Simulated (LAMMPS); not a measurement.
Size series of Al (fcc), shape decahedron, heated in steps.

Model: classical MD, pair style eam/fs, file Al_mm.eam.fs, run in LAMMPS.

| atoms | energy above bulk (eV/atom) |
|---|---|
| 100 | 0.262 |
| 383 | 0.155 |
| 695 | 0.125 |
| 1493 | 0.0958 |

Q: Fit a straight line, y = a + b x^(-1/3), to these rows (x is the first column, y the second) and predict the run at x = 247.

A: Least squares gives a = -0.021823 and b = 1.310. At x = 247 the fit predicts 0.187 eV/atom. The run itself gave 0.180 eV/atom, so the fit is 3.9 % high.
